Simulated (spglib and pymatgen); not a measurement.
Li3SmBi2 in P-3m1

Space group P-3m1 (No. 164); a = b = 4.671 Å, c = 7.410 Å, α = β = 90.00°, γ = 120.00°

| atom | site | symmetry | x | y | z |
|---|---|---|---|---|---|
| Li | 2d | 3m. | 0.3333 | 0.6667 | 0.3523 |
| Li | 1b | -3m. | 0.0000 | 0.0000 | 0.5000 |
| Sm | 1a | -3m. | 0.0000 | 0.0000 | 0.0000 |
| Bi | 2d | 3m. | 0.6667 | 0.3333 | 0.2513 |

The cell is strained by -3 % along [111]; perpendicular directions and fractional coordinates are kept.

Q: What space group results, and how do the sites split?

A: Triclinic, point group -1 (order 2, from 12), Pearson symbol aP6. (No energy is implied.) Sites in one of the equivalent settings:

Space group P-1 (No. 2); a = 4.6314 Å, b = 4.6610 Å, c = 7.2519 Å, α = 89.22°, β = 88.43°, γ = 60.21°

```tsv
atom	site	symmetry	x	y	z
Li	2i	1	0.3333	0.3333	0.3523
Li	1b	-1	0.0000	0.0000	0.5000
Sm	1a	-1	0.0000	0.0000	0.0000
Bi	2i	1	0.3333	0.3333	0.7487
```

Coordinates from mp-1018780 of the Materials Project (computed, not measured). (spglib and pymatgen; tolerance 0.01 Å.)
